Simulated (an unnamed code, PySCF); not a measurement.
Gas-phase reaction (SMILES): C[Si](F)(F)F [trifluoro(methyl)silane] + Cl (HCl) → F[Si](F)(F)Cl + C (CH4); hydrogen chloride cleaves one Si-C bond, a model of a ligand-exchange step.

Each molecule is optimised on its own at B3LYP-D3(BJ)/def2-TZVP (unnamed code). Correlated levels leave the core frozen unless marked. Spin-orbit coupling is left out. No relativistic terms. CBS marks a two-point X^-3 extrapolation of the correlation energy; Hartree-Fock from the larger set. Thermal terms are rigid-rotor harmonic-oscillator values from B3LYP-D3(BJ) frequencies (unnamed code or PySCF) at 298.15 K and 1 atm. 1 Eh = 627.5095 kcal/mol.

| species | E, CCSD(T)/CBS(cc-pV(T+d)Z,cc-pV(Q+d)Z) (unnamed code) (Eh) | E, PBE-D3(BJ)/def2-TZVPD (unnamed code + dftd3) (Eh) | H - E (Eh) |
|---|---|---|---|
| C[Si](F)(F)F | -628.53726 | -628.83889 | 0.05319 |
| Cl (HCl) | -460.37849 | -460.62865 | 0.01000 |
| F[Si](F)(F)Cl | -1048.48822 | -1049.03134 | 0.01742 |
| C (CH4) | -40.45816 | -40.46420 | 0.04840 |

Question: Work out ΔE and ΔH at 298.15 K at the first level, then ΔH at the second.

Answer: 
1. ΔE = [(-1048.48822) + (-40.45816)] - [(-628.53726) + (-460.37849)] = -0.03063 Eh = -19.2 kcal/mol at CCSD(T)/CBS(cc-pV(T+d)Z,cc-pV(Q+d)Z).
2. The terms H - E add up to 0.00263 Eh, so ΔH = (-0.03063 + (0.00263))×627.5095 = -17.6 kcal/mol.
3. At PBE-D3(BJ)/def2-TZVPD the same steps give ΔE = -17.6 and ΔH = -15.9 kcal/mol, a shift of +1.7 from the first level.
4. These values are not checked against measurement here, since the tables used lack a sound gas-phase enthalpy of formation for at least one species.
